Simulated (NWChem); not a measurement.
|  | SMILES | formula | geometry optimised at |
|---|---|---|---|
| A | N[Si](F)(F)CF | CH4F3NSi | PBE0/def2-SVP |
| B | CN[Si](F)(F)F | CH4F3NSi | PBE0/def2-SVP |
| C | NC[Si](F)(F)F | CH4F3NSi | PBE0/def2-SVP |
| D | FC(F)(F)[SiH2]N | CH4F3NSi | PBE0/def2-SVP |

Question: Rank by solvation free energy in water, lowest first, as NWChem gives it at PBE0/def2-SVP with SMD on gas-phase geometries. Flexible species stand in one conformer each, which need not be the lowest.

Answer: C (-3.9 kcal/mol), A (-3.0 kcal/mol), B (-1.4 kcal/mol), D (0.0 kcal/mol)
